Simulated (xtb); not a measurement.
H4Si2, triplet, geometry from GFN2-xTB (a higher spin typed on purpose: for a closed-shell molecule this is an excited state); GFN2-xTB in xtb.

xtb was given this input:
```
$ xtb mol.xyz --gfn 2 --uhf 2 --hess --json

# file mol.xyz
6

Si    -1.09817874    -0.02163853    -0.29819293
Si     1.09782891     0.02686587     0.29905466
H     -1.94604439     1.00726785     0.30774828
H     -1.78157350    -1.31187922    -0.20219162
H      1.94062976    -1.06485407    -0.18961699
H      1.79188569     1.29628259     0.07199601
```

Q: Write the output that xtb gives for this input, abridged.

A: 
```
   ID    Z sym.   atoms
    1   14 Si     1, 2
    2    1 H      3-6

           -------------------------------------------------
          |                Calculation Setup                |
           -------------------------------------------------

           -------------------------------------------------
          |                 G F N 2 - x T B                 |
           -------------------------------------------------

          ...................................................
          :                      SETUP                      :
          :.................................................:
          :  # basis functions                  24          :
          :  # atomic orbitals                  22          :
          :  # shells                           10          :
          :  # electrons                        12          :
          :  max. iterations                   250          :
          :  Hamiltonian                  GFN2-xTB          :
          :  restarted?                      false          :
          :  GBSA solvation                  false          :
          :  PC potential                    false          :
          :  electronic temp.          300.0000000     K    :
          :  accuracy                    1.0000000          :
          :  -> integral cutoff          0.2500000E+02      :
          :  -> integral neglect         0.1000000E-07      :
          :  -> SCF convergence          0.1000000E-05 Eh   :
          :  -> wf. convergence          0.1000000E-03 e    :
          :  Broyden damping             0.4000000          :
          :  net charge                          0          :
          :  unpaired electrons                  2          :
          ...................................................

 iter      E             dE          RMSdq      gap      omega  full diag
   1     -5.3870132 -0.538701E+01  0.505E+00    1.80       0.0  T
   2     -5.4097145 -0.227013E-01  0.338E+00    1.71       1.0  T
   3     -5.4105591 -0.844587E-03  0.176E+00    1.67       1.0  T
   4     -5.4106997 -0.140598E-03  0.360E-01    1.65       1.0  T
   5     -5.4107048 -0.510103E-05  0.712E-02    1.65       1.0  T
   6     -5.4107057 -0.876341E-06  0.250E-02    1.66       1.6  T
   7     -5.4107057 -0.872296E-07  0.495E-03    1.66       8.2  T
   8     -5.4107058 -0.706614E-08  0.151E-03    1.66      27.0  T
   9     -5.4107058 -0.170725E-09  0.227E-04    1.66     179.5  T
  10     -5.4107058 -0.116840E-10  0.833E-05    1.66     490.2  T

   *** convergence criteria satisfied after 10 iterations ***

 transition dipole moment (au) for excitation:           6           7
     X       Y       Z
  -1.9377   0.0144  -0.8739  total (au/Debye):    2.126   5.403
 dE (eV)             :    1.283
 oscillator strength :  0.20080E+00

         :::::::::::::::::::::::::::::::::::::::::::::::::::::
         ::                     SUMMARY                     ::
         :::::::::::::::::::::::::::::::::::::::::::::::::::::
         :: total energy              -5.364502997665 Eh    ::
         :: gradient norm              0.000751037429 Eh/a0 ::
         :: HOMO-LUMO gap              1.655642106911 eV    ::
         ::.................................................::
         :: SCC energy                -5.410705324629 Eh    ::
         :: -> isotropic ES            0.006657279242 Eh    ::
         :: -> anisotropic ES         -0.000202614517 Eh    ::
         :: -> anisotropic XC          0.003921736406 Eh    ::
         :: -> dispersion             -0.003629426503 Eh    ::
         :: repulsion energy           0.046202326965 Eh    ::
         :: add. restraining           0.000000000000 Eh    ::
         :: total charge               0.000000000000 e     ::
         :::::::::::::::::::::::::::::::::::::::::::::::::::::

           -------------------------------------------------
          |                Numerical Hessian                |
[...]
   9: 52.92  10:  1.36  11:  0.20  12:  0.01  13:522.13  14:  0.18  15: 47.75  16:196.21
  17: 89.25  18:******
Molecule has the following symmetry elements: (C2)
It seems to be the C2 point group
 Raman intensities (Ä⁴*amu⁻¹)
   1:  0.00   2:  0.00   3:  0.00   4:  0.00   5:  0.00   6:  0.00   7:  0.00   8:  0.00
   9:  0.00  10:  0.00  11:  0.00  12:  0.00  13:  0.00  14:  0.00  15:  0.00  16:  0.00
  17:  0.00  18:  0.00
 output can be read by thermo (or use thermo option).
 writing <g98.out> molden fake output.
 recommended (thermochemical) frequency scaling factor: 1.0
           -------------------------------------------------
          |             Thermodynamic Functions             |
           -------------------------------------------------

c2  symmetry found (for desy threshold:  0.10E+00) used in thermo

          ...................................................
          :                      SETUP                      :
          :.................................................:
          :  # frequencies                          11      :
          :  # imaginary freq.                       1      :
          :  linear?                             false      :
          :  only rotor calc.                    false      :
          :  symmetry                               c2      :
          :  rotational number                       2      :
          :  scaling factor                  1.0000000      :
          :  rotor cutoff                   50.0000000 cm⁻¹ :
          :  imag. cutoff                  -20.0000000 cm⁻¹ :
          :.................................................:

    mode    ω/cm⁻¹     T·S(HO)/kcal·mol⁻¹    T·S(FR)/kcal·mol⁻¹   T·S(vib)
   ------------------------------------------------------------------------
       1    268.48    -0.47881 ( 99.88%)    -0.55833 (  0.12%)    -0.47891
   ------------------------------------------------------------------------

   temp. (K)  partition function   enthalpy   heat capacity  entropy
                                   cal/mol     cal/K/mol   cal/K/mol   J/K/mol
 298.15  VIB   2.39                 1065.106      8.556      5.307
         ROT  0.885E+04              888.752      2.981     21.042
         INT  0.212E+05             1953.858     11.537     26.349
         TR   0.452E+27             1481.254      4.968     38.188
         TOT                        3435.1123    16.5054    64.5367   270.0214

       T/K    H(0)-H(T)+PV         H(T)/Eh          T*S/Eh         G(T)/Eh
   ------------------------------------------------------------------------
    298.15    0.547420E-02    0.338799E-01    0.306635E-01    0.321644E-02
   ------------------------------------------------------------------------

         :::::::::::::::::::::::::::::::::::::::::::::::::::::
         ::                  THERMODYNAMIC                  ::
         :::::::::::::::::::::::::::::::::::::::::::::::::::::
         :: total free energy          -5.361286557724 Eh   ::
         ::.................................................::
         :: total energy               -5.364502997665 Eh   ::
         :: zero point energy           0.028405695709 Eh   ::
         :: G(RRHO) w/o ZPVE           -0.025189255768 Eh   ::
         :: G(RRHO) contrib.            0.003216439942 Eh   ::
         :::::::::::::::::::::::::::::::::::::::::::::::::::::
imag cut-off (cm-1) :    5.00
 found            1  significant imaginary frequency
 writing imag mode distorted coords to xtbhess.xyz
 for further optimization.

           -------------------------------------------------
          | TOTAL ENERGY               -5.364502997665 Eh   |
          | TOTAL ENTHALPY             -5.330623102117 Eh   |
          | TOTAL FREE ENERGY          -5.361286557724 Eh   |
          | GRADIENT NORM               0.000751030712 Eh/α |
          | HOMO-LUMO GAP               1.655646444461 eV   |
           -------------------------------------------------

normal termination of xtb
```
